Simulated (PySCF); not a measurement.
C4H5BO2. Atoms are numbered in the order given.

```xyz
12

C     -0.5176     2.5566     0.0000
C      0.6076     1.8016     0.0000
B      0.4807     0.2707     0.0000
O      1.4693    -0.6959     0.0000
C      0.5553    -1.8463     0.0000
C     -0.6743    -0.8821     0.0000
O     -1.8674    -1.0836     0.0000
H     -1.5150     2.0831     0.0000
H     -0.4971     3.6600     0.0000
H      1.5928     2.3024     0.0000
H      0.6872    -2.4711    -0.9096
H      0.6872    -2.4711     0.9096
```
Charge 0, spin multiplicity 1.

Coordinates come from a PBE-D3(BJ)/def2-SVP optimisation. This is a generated structure with no PubChem entry under its InChIKey; it may be hypothetical. One conformer was computed; it need not be the lowest.

Calculation: PBE/def2-TZVP (PySCF).

ESP charges are fitted to the potential on shells at 1.4 to 2.0 van der Waals radii. Atomic charges (e):

```tsv
atom	ESP fit	Löwdin
C1	-0.24	-0.11
C2	-0.34	-0.11
B3	0.36	-0.60
O4	-0.32	0.38
C5	-0.17	-0.19
C6	0.38	-0.23
O7	-0.42	0.17
H8	0.13	0.14
H9	0.17	0.13
H10	0.18	0.16
H11	0.13	0.13
H12	0.13	0.13
```

Computed Mayer and Wiberg (Löwdin basis) orders of the bonds:
```tsv
bond	Mayer	Wiberg
C1–C2	1.83	2.04
C2–B3	1.11	1.27
B3–O4	1.32	1.80
O4–C5	0.95	1.25
B3–C6	0.96	1.01
C5–C6	0.90	1.11
C6–O7	2.09	2.74
C1–H8	0.94	0.88
C1–H9	0.95	0.89
C2–H10	0.93	0.80
C5–H11	0.92	0.88
C5–H12	0.92	0.88
```
